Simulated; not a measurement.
Worked example: self-consistent single point of TlF (P1, 4 atoms in the cell) in the unnamed code.

Level of theory: PBE (plane waves, PAW; the unnamed code).

The change in words: lattice scaled by 1.015; basis.ecutwfc: 420 eV → 250 eV. Reference geometry:
```
CELL_PARAMETERS angstrom
      3.34273    -2.44282     0.00000
      3.34273     2.44282     0.00000
     -1.21329     0.00000     7.21937
ATOMIC_POSITIONS crystal
  Tl 0.00649 0.47535 0.00558
  Tl 0.48499 0.99797 0.47843
  F  0.58628 0.44270 0.25884
  F  0.42224 0.58399 0.75714
```

Reference input (self-consistent single point, DFT, PBE, plane waves, default PAW files): basis.ecutwfc = 420 eV; kpoints.mp_grid.grid = 5 5 3; hamiltonian.xc = pbe; hamiltonian.pseudopotentials = {kind: paw} (the program's default PAW files); scf.occupations.method = methfessel_paxton; scf.occupations.width = 0.05 eV. This run's input differs from it in these lines:

Input for the unnamed code:
```diff
@@ -2,5 +2,5 @@
   lattice:
-    - [3.342733, -2.442821, 0.000000]
-    - [3.342733, 2.442821, 0.000000]
-    - [-1.213290, 0.000000, 7.219370]
+    - [3.392874, -2.479463, 0.000000]
+    - [3.392874, 2.479463, 0.000000]
+    - [-1.231489, 0.000000, 7.327661]
   atoms:
@@ -11,3 +11,3 @@
 basis:
-  ecutwfc: 420.0 eV
+  ecutwfc: 250.0 eV
 kpoints:
```

Log, with long lists cut:

```
SCF iter   1: F=—  HF=-24499.034885 eV  |F-HF|=—  |Δ(HF+E_count)|=         —  Δρ=5.14e-2  dr2=1.07e0  ethr=1.77e-3  ⟨swp⟩=5.6  Hψ=3572  notcnv=0
all-band conjugate gradients solve this SCF's bands
preconditioner: auto → Resta (q_TF=auto, 2.262 Å⁻¹)
SCF iter   2: F=—  HF=-24498.773241 eV  |F-HF|=—  |Δ(HF+E_count)|=   2.62e-1  S|Δr|=    0.00e0  Δρ=1.67e-2  dr2=2.28e-1  ethr=1.77e-3  ⟨swp⟩=2.0  Hψ=2128  notcnv=0
   [... lines left out ...]
SCF iter   6: F=—  HF=-24498.739083 eV  |F-HF|=—  |Δ(HF+E_count)|=   9.60e-5  S|Δr|=    0.00e0  Δρ=7.39e-5  dr2=8.68e-6  ethr=1.15e-6  ⟨swp⟩=2.0  Hψ=1608  notcnv=0
SCF iter   7: F=—  HF=-24498.739235 eV  |F-HF|=—  |Δ(HF+E_count)|=   1.52e-4  S|Δr|=    0.00e0  Δρ=4.10e-5  dr2=2.19e-6  ethr=2.17e-8  ⟨swp⟩=2.0  Hψ=1634  notcnv=0
SCF iter   8: F=-24498.739236 eV  HF=-24498.739236 eV  |F-HF|=2.64e-8  |Δ(HF+E_count)|=   4.69e-7  S|Δr|=    0.00e0  Δρ=6.31e-6  dr2=7.23e-8  ethr=2.50e-10  ⟨swp⟩=3.0  Hψ=3754  notcnv=0
SCF 1 converged in 8 iterations: F = -24498.739236 eV  dr2 = 7.23e-8
Stability not checked (fill_not_monotonic)
Free energy (F): -24498.739236 eV
Internal energy: -24498.739236 eV  (E = F + TS)
E sigma→0 (E₀):  -24498.739236 eV
Fermi energy:    3.123747 eV
--- Forces (eV/Å), atoms counted from 1 ---
  atom   1  Tl     0.05462007     0.02579479    -0.38808313
  atom   2  Tl     0.01781578     0.14164669     0.48055657
  atom   3  F     -0.09336453    -0.08716385    -0.12980321
  atom   4  F      0.02097005    -0.08027029     0.03737328
--- Stress (GPa, compression-positive) ---
       -2.600057       0.199679       0.699240
        0.199679      -2.187842       0.318662
        0.699240       0.318662      -3.164145
  P = ⅓ Tr σ = -2.6507 GPa (-26.507 kbar)
  The stress holds the Pulay correction. Without it, at fixed plane waves, as pw.x and ABINIT print it: P = -49.6742 GPa
```

The run converged in 8 iterations. Against the reference run the free energy goes up by 1.78 eV/atom, the pressure goes from -1.77 to -2.65 GPa, the largest force goes from 0.391 to 0.501 eV/Å and the gap on the mesh goes from 2.712 to 2.853 eV.

The starting cell was generated: these elements placed on a structure prototype, without a prior relaxation; it need not be a known phase or ordering of this composition. Its atoms were displaced at random. For this run, on top of that: lattice scaled by 1.015. Spin-orbit coupling is off. The unnamed code's pressure includes its estimate of the finite-basis (Pulay) stress. Without the estimate this run gives -49.67 GPa. The cutoff lies below the one recommended for these files.
